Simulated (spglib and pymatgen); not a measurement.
**Ba3LaIrRuO9: a form to analyse**

The cell below is in an arbitrary setting: basis, origin, orientation and order of atoms are not standard.

```cif
data_Ba6Ir2La2O18Ru2
_chemical_formula_sum 'Ba6 Ir2 La2 O18 Ru2'
_space_group_name_H-M_alt 'P 1'
_space_group_IT_number 1
_cell_length_a 6.00476
_cell_length_b 15.22898
_cell_length_c 16.37008
_cell_angle_alpha 158.481
_cell_angle_beta 79.432
_cell_angle_gamma 90.000
loop_
_space_group_symop_operation_xyz
  'x, y, z'
loop_
_atom_site_label
_atom_site_type_symbol
_atom_site_fract_x
_atom_site_fract_y
_atom_site_fract_z
_atom_site_occupancy
Ba1 Ba 0.24293 0.66545 0.90813 1
Ba2 Ba 0.90960 0.97662 0.57479 1
Ba3 Ba 0.57626 0.14329 0.24146 1
Ba4 Ba 0.24293 0.16545 0.90813 1
Ba5 Ba 0.57626 0.85519 0.24146 1
Ba6 Ba 0.90960 0.68852 0.57479 1
Ir1 Ir 0.90960 0.25052 0.57479 1
Ir2 Ir 0.57626 0.41719 0.24146 1
La1 La 0.24293 0.41675 0.90813 1
La2 La 0.24293 0.91675 0.90813 1
O1 O 0.06498 0.86525 0.26403 1
O2 O 0.26103 0.65690 0.39908 1
O3 O 0.73388 0.65690 0.39908 1
O4 O 0.06498 0.33140 0.73018 1
O5 O 0.22483 0.17500 0.41718 1
O6 O 0.42098 0.96495 0.55203 1
O7 O 0.42088 0.65345 0.55223 1
O8 O 0.75198 0.17500 0.41718 1
O9 O 0.59903 0.64300 0.73008 1
O10 O 0.59883 0.33140 0.73018 1
O11 O 0.73388 0.18405 0.92623 1
O12 O 0.06488 0.64300 0.73008 1
O13 O 0.88703 0.18730 0.08608 1
O14 O 0.06488 0.17715 0.26423 1
O15 O 0.42098 0.49910 0.08618 1
O16 O 0.75198 0.64785 0.89003 1
O17 O 0.88683 0.49910 0.08618 1
O18 O 0.42088 0.18730 0.08608 1
Ru1 Ru 0.57626 0.58279 0.24146 1
Ru2 Ru 0.90960 0.41612 0.57479 1
```

**Question.** Reduce this cell to its standard setting and name the space group.

**Answer.** Hexagonal, point group 6mm, Pearson symbol hP30; the primitive cell holds 30 atoms. Sites, in one of the equivalent choices of origin:

Space group P6₃mc (No. 186); a = 6.005 Å, b = 6.005 Å, c = 15.229 Å, α = 90.00°, β = 90.00°, γ = 120.00°

```csv
atom,site,symmetry,x,y,z
Ba,2b,3m.,0.6667,0.3333,0.3942
Ba,2b,3m.,0.6667,0.3333,0.1061
Ba,2a,3m.,0.0000,0.0000,0.2497
La,2a,3m.,0.0000,0.0000,0.0010
Ru,2b,3m.,0.3333,0.6667,0.3337
Ir,2b,3m.,0.3333,0.6667,0.1681
O,6c,.m.,0.1780,0.3561,0.4053
O,6c,.m.,0.1779,0.3559,0.0936
O,6c,.m.,0.0181,0.5091,0.2502
```

Structure: Materials Project mp-1228246, relaxed with DFT. By spglib and pymatgen, symprec 0.01 Å.
